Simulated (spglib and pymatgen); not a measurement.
# Ge₃PbSe₄ structure problem

Input:

```xyz
8
Lattice="4.5955 0.0000 0.0000 0.0000 3.9962 0.0000 -0.0095 0.0000 11.4821" Properties=species:S:1:pos:R:3 pbc="T T T"
Ge     0.5744     0.0000    10.0377
Ge     2.8713     1.9981     7.2464
Ge     4.0346     1.9981     1.4353
Pb     1.8727     0.0000     4.4493
Se     2.3392     0.0000     1.5822
Se     4.5411     0.0000     7.4886
Se     2.2580     1.9981     9.7208
Se     4.4484     1.9981     3.9671
```

**Question.** Determine the space group and list the independent atoms.

**Answer.** Monoclinic, point group m, Pearson symbol mP8; the primitive cell holds 8 atoms. Sites, in one of the equivalent choices of origin:

Space group Pm (No. 6); a = 4.596 Å, b = 3.996 Å, c = 11.482 Å, α = γ = 90.00°, β = 90.05°

```csv
atom,site,symmetry,x,y,z
Ge,1a,m,0.1268,0.0000,0.8742
Ge,1b,m,0.6261,0.5000,0.6311
Ge,1b,m,0.8782,0.5000,0.1250
Pb,1a,m,0.4083,0.0000,0.3875
Se,1a,m,0.5093,0.0000,0.1378
Se,1a,m,0.9895,0.0000,0.6522
Se,1b,m,0.4931,0.5000,0.8466
Se,1b,m,0.9687,0.5000,0.3455
```

Coordinates from mp-1224389 of the Materials Project (computed, not measured). Worked out with spglib and pymatgen to 0.01 Å.
